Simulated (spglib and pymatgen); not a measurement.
Space group P-3m1 (No. 164); a = b = 2.832 Å, c = 14.109 Å, α = β = 90.00°, γ = 120.00°

```tsv
atom	site	symmetry	x	y	z
Li	2d	3m.	0.6667	0.3333	0.3338
Li	1a	-3m.	0.0000	0.0000	0.0000
Li	1b	-3m.	0.0000	0.0000	0.5000
Co	2d	3m.	0.3333	0.6667	0.1669
O	2d	3m.	0.6667	0.3333	0.0938
O	2c	3m.	0.0000	0.0000	0.2400
F	2d	3m.	0.3333	0.6667	0.4169
```

**Question.** Describe the stacking of atomic layers parallel to (100) and the surface mesh of an ideal cut.

**Answer.** Surface mesh 2.832 Å × 14.109 Å, angle 90.0°, area 39.96 Å². The stacking repeats (up to a lateral shift) every 2.453 Å. Layers (atoms within 0.1 Å grouped), per mesh:

```tsv
layer	height (Å)	atoms	gap to next (Å)
1	0.00	Li2 O2	0.82
2	0.82	Co F Li O	0.82
3	1.64	Co F Li O	0.82
```

Coordinates from mp-764063 of the Materials Project (computed, not measured). By spglib and pymatgen, symprec 0.01 Å.
